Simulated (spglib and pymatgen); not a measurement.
Space group Pm-3m (No. 221); a = 4.6949 Å, b = 4.6949 Å, c = 4.6949 Å, α = 90.00°, β = 90.00°, γ = 90.00°

```tsv
atom	site	symmetry	x	y	z
Ce	1a	m-3m	0.0000	0.0000	0.0000
In	3c	4/mm.m	0.0000	0.5000	0.5000
```

Problem. How many optical modes are there at Γ, of which symmetry, and which show in IR and Raman spectra?

Solution. Point group m-3m, 4 atoms in the primitive cell, 12 modes. Γ = 3T1u + T2u. Acoustic: T1u. IR active: 2T1u. Raman active: none. Silent: T2u. (Labels as in phonopy's character tables, standard setting.)

Coordinates from mp-20369 of the Materials Project (computed, not measured). By spglib and pymatgen, symprec 0.01 Å.
